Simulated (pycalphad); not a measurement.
# Effect of Al content in Zr-Al

Source of the numbers: pycalphad with the COST 507 light-alloy database (1999); pressure 1 atm. The database dates from 1999; later assessments differ in places, in temperatures and in the compounds included. Phase fractions are per mole of atoms. Diffusion is slow at the low end, where real alloys seldom reach equilibrium.

```csv
alloy,liquidus (K),first solid,solidus (K),phases at 780 K
Zr-1.02Al (at.%),2115,bcc,2084,hcp 1.00
Zr-2.04Al (at.%),2102,bcc,2043,hcp 1.00
Zr-4.07Al (at.%),2077,bcc,1973,"hcp 0.98, ALZR3 0.02"
Zr-6.11Al (at.%),2051,bcc,1919,"hcp 0.89, ALZR3 0.11"
Zr-8.14Al (at.%),2024,bcc,1876,"hcp 0.79, ALZR3 0.21"
Zr-12.21Al (at.%),(withheld),bcc,(withheld),(withheld)
```

Q: What belongs in the gaps?

A: 
- Zr-12.21Al (at.%), liquidus (K): 1964
- Zr-12.21Al (at.%), solidus (K): 1806
- Zr-12.21Al (at.%), phases at 780 K: hcp 0.60, ALZR3 0.40

Database names, with the compositions (at.%) that they take in these runs: ALZR3: Zr 75 Al 25.
